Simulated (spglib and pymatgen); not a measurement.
## Li₂SiSnS₄ in I-42m

```cif
data_Li4S8Si2Sn2
_chemical_formula_sum 'Li4 Si2 Sn2 S8'
_space_group_name_H-M_alt 'I-42m'
_space_group_IT_number 121
_space_group_name_Hall 'I -4 2'
_cell_length_a 6.47047
_cell_length_b 6.47047
_cell_length_c 7.72884
_cell_angle_alpha 90.000
_cell_angle_beta 90.000
_cell_angle_gamma 90.000
loop_
_atom_site_label
_atom_site_type_symbol
_atom_site_symmetry_multiplicity
_atom_site_Wyckoff_symbol
_atom_site_fract_x
_atom_site_fract_y
_atom_site_fract_z
_atom_site_occupancy
Li1 Li 4 d 0.00000 0.50000 0.25000 1
Si1 Si 2 b 0.00000 0.00000 0.50000 1
Sn1 Sn 2 a 0.00000 0.00000 0.00000 1
S1 S 8 i 0.30801 0.30801 0.15830 1
```

Question: Describe the stacking of atomic layers parallel to (001) and the surface mesh of an ideal cut.

Answer: Surface mesh 6.470 Å × 6.470 Å, angle 90.0°, area 41.87 Å². The stacking repeats (up to a lateral shift) every 3.864 Å. Layers (atoms within 0.1 Å grouped), per mesh:

```tsv
layer	height (Å)	atoms	gap to next (Å)
1	0.00	Si Sn	1.22
2	1.22	S2	0.71
3	1.93	Li2	0.71
4	2.64	S2	1.22
```

The structure is the DFT-relaxed one (GGA, GGA+U or r2SCAN) of Materials Project entry mp-1021497. By spglib and pymatgen, symprec 0.01 Å.
